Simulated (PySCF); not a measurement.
Precursor series Mo Cl-CH3. All species are isolated molecules in the gas phase. One relaxed conformer stands for each flexible species; it need not be the lowest.

The LUMO from two functionals at the same geometries (PBE-D3(BJ)/def2-SVP), both in PySCF: PBE-D3(BJ)/def2-TZVP and TPSSh-D3(BJ)/def2-TZVP. 

```tsv
species	PBE-D3(BJ)/def2-TZVP (eV)
0 of 6 Cl replaced by CH3 ([Mo(Cl)6])	-6.29
2 of 6 Cl replaced by CH3	-5.61
4 of 6 Cl replaced by CH3 ([Mo(Cl)2(CH3)4])	-4.86
5 of 6 Cl replaced by CH3	-3.89
```

### Question
What does TPSSh-D3(BJ)/def2-TZVP give for each?

### Answer

- 0 of 6 Cl replaced by CH3 ([Mo(Cl)6]): -6.22
- 2 of 6 Cl replaced by CH3: -5.35
- 4 of 6 Cl replaced by CH3 ([Mo(Cl)2(CH3)4]): -4.45
- 5 of 6 Cl replaced by CH3: -3.44
Over these rows, drawn at random from the members with no instability flagged (it was tested for open shells, ions and some series alone), PBE minus TPSSh-D3(BJ): mean -0.30 eV, from -0.45 eV to -0.07 eV.
